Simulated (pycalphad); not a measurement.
# Freezing of Mg-Cu-Al alloys with rising Al

CALPHAD calculation (pycalphad, COST 507 light-alloy database (1999)), 1 atm. The data set is of 1999 and partly superseded. Phase fractions are per mole of atoms.

Scheil-Gulliver runs (no diffusion in the solid, steps of 2 K) beside full equilibrium.

```tsv
alloy	liquidus (°C)	Scheil, half solid (°C)	Scheil, 80 % solid (°C)	Scheil, invariant end (°C)	liquid left at that end	equilibrium solidus (°C)
Mg-1.033Cu-6.27Al (wt.%)	615	591	529	425	0.07	480
Mg-1.031Cu-8.335Al (wt.%)	604	573	484	425	0.12	458
Mg-1.026Cu-12.45Al (wt.%)	582	532	at the invariant end	425	0.23	428
```
